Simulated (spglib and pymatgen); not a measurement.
Space group P4₂/mnm (No. 136); a = b = 11.093 Å, c = 5.210 Å, α = β = γ = 90.00°

| atom | site | symmetry | x | y | z |
|---|---|---|---|---|---|
| Ba | 4g | m.2m | 0.3521 | 0.3521 | 0.5000 |
| Tl | 8i | m.. | 0.1408 | 0.4707 | 0.0000 |
| Hg | 4f | m.2m | 0.1875 | 0.1875 | 0.0000 |
| Hg | 4g | m.2m | 0.0954 | 0.0954 | 0.5000 |

Q: What layers does a cut along (001) meet, and what is the surface unit cell?

A: Surface mesh 11.093 Å × 11.093 Å, angle 90.0°, area 123.05 Å². The stacking repeats (up to a lateral shift) every 5.210 Å. Layers (atoms within 0.1 Å grouped), per mesh:

```json
[
 {"layer": "1", "height (Å)": "0.00", "atoms": "Ba2 Hg4 Tl4", "gap to next (Å)": "2.60"},
 {"layer": "2", "height (Å)": "2.60", "atoms": "Ba2 Hg4 Tl4", "gap to next (Å)": "2.60"}
]
```

Coordinates from mp-3392 of the Materials Project (computed, not measured). Analysis: spglib and pymatgen, 0.01 Å.
